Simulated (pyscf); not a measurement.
Optimised with ωB97X-D3(BJ)/def2-SVP in PySCF. MP2 and CC: frozen core, UHF for open shells. ΔMP2 is the change of the MP2 total energy from the triple- to the quadruple-zeta basis.

Task: How much does it cost (ΔH, 298 K, CCSD(T)/def2-TZVPP + ΔMP2(QZVPP)) to split HO–SiH₂–O–AlH₂ (SMILES O[SiH2][O][AlH2]) at its Al–O bond into •O–SiH₂–OH + AlH₂•?

Result: Al–O to •O–SiH₂–OH + AlH₂•: 5.95 eV. The radicals are drawn with the spin at the cut bond; how far it spreads was not checked. •O–SiH₂–OH lies 0.97 eV over its isomer HO–SiH•–OH, and others may lie lower still (electronic energy, ωB97M-D3(BJ)). The CCSD(T) − MP2 part came from the unnamed code, without density fitting, on the same reference.
